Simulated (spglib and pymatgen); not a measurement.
**Eu(GaP)2: one structure**

Data:

```
CELL_PARAMETERS angstrom
      9.24115     0.00000     0.00000
      0.00000     3.90233     0.00000
     -1.14072     0.00000    12.01211
ATOMIC_POSITIONS crystal
  Eu 0.80440 0.00000 0.72050
  Eu 0.19560 0.00000 0.27950
  Eu 0.00000 0.50000 0.00000
  Eu 0.50000 0.50000 0.50000
  Ga 0.60460 0.50000 0.94390
  Ga 0.39540 0.50000 0.05610
  Ga 0.11210 0.50000 0.56490
  Ga 0.88790 0.50000 0.43510
  Ga 0.40240 0.00000 0.71970
  Ga 0.59760 0.00000 0.28030
  Ga 0.19620 0.00000 0.82700
  Ga 0.80380 0.00000 0.17300
  P  0.55770 0.50000 0.74330
  P  0.44230 0.50000 0.25670
  P  0.73590 0.00000 0.46380
  P  0.26410 0.00000 0.53620
  P  0.05480 0.50000 0.75960
  P  0.94520 0.50000 0.24040
  P  0.76060 0.00000 0.97330
  P  0.23940 0.00000 0.02670
```

Find the space group, the conventional cell and the occupied Wyckoff positions.

Monoclinic, point group 2/m, Pearson symbol mP20; the primitive cell holds 20 atoms. Sites, in one of the equivalent choices of origin:

Space group P2/m (No. 10); a = 9.2411 Å, b = 3.9023 Å, c = 12.0661 Å, α = 90.00°, β = 95.42°, γ = 90.00°

```
atom  site  symmetry       x       y       z
----  ----  --------  ------  ------  ------
Eu      2m         m  0.1956  0.0000  0.2795
Eu      1b       2/m  0.0000  0.5000  0.0000
Eu      1h       2/m  0.5000  0.5000  0.5000
Ga      2n         m  0.3954  0.5000  0.0561
Ga      2n         m  0.1121  0.5000  0.5649
Ga      2m         m  0.5976  0.0000  0.2803
Ga      2m         m  0.8038  0.0000  0.1730
P       2n         m  0.4423  0.5000  0.2567
P       2m         m  0.2641  0.0000  0.5362
P       2n         m  0.0548  0.5000  0.7596
P       2m         m  0.2394  0.0000  0.0267
```

Coordinates from mp-1226022 of the Materials Project (computed, not measured). Analysis: spglib and pymatgen, 0.01 Å.
